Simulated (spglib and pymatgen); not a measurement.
```cif
data_Cd2Dy4Pd4
_chemical_formula_sum 'Dy4 Cd2 Pd4'
_space_group_name_H-M_alt 'P4/mbm'
_space_group_IT_number 127
_space_group_name_Hall '-P 4 2ab'
_cell_length_a 7.67864
_cell_length_b 7.67864
_cell_length_c 3.68460
_cell_angle_alpha 90.000
_cell_angle_beta 90.000
_cell_angle_gamma 90.000
loop_
_atom_site_label
_atom_site_type_symbol
_atom_site_symmetry_multiplicity
_atom_site_Wyckoff_symbol
_atom_site_fract_x
_atom_site_fract_y
_atom_site_fract_z
_atom_site_occupancy
Dy1 Dy 4 h 0.32774 0.17226 0.50000 1
Cd1 Cd 2 a 0.00000 0.00000 0.00000 1
Pd1 Pd 4 g 0.12862 0.37138 0.00000 1
```

Describe the stacking of atomic layers parallel to (110) and the surface mesh of an ideal cut.

Surface mesh 3.685 Å × 10.859 Å, angle 90.0°, area 40.01 Å². The stacking repeats (up to a lateral shift) every 5.430 Å. Layers (atoms within 0.1 Å grouped), per mesh:

| layer | height (Å) | atoms | gap to next (Å) |
|---|---|---|---|
| 1 | 0.00 | Dy2 Pd2 | 1.40 |
| 2 | 1.40 | Pd | 0.47 |
| 3 | 1.87 | Dy | 0.84 |
| 4 | 2.71 | Cd2 | 0.84 |
| 5 | 3.56 | Dy | 0.47 |
| 6 | 4.03 | Pd | 1.40 |

The structure is the DFT-relaxed one (GGA, GGA+U or r2SCAN) of Materials Project entry mp-12977. Worked out with spglib and pymatgen to 0.01 Å.
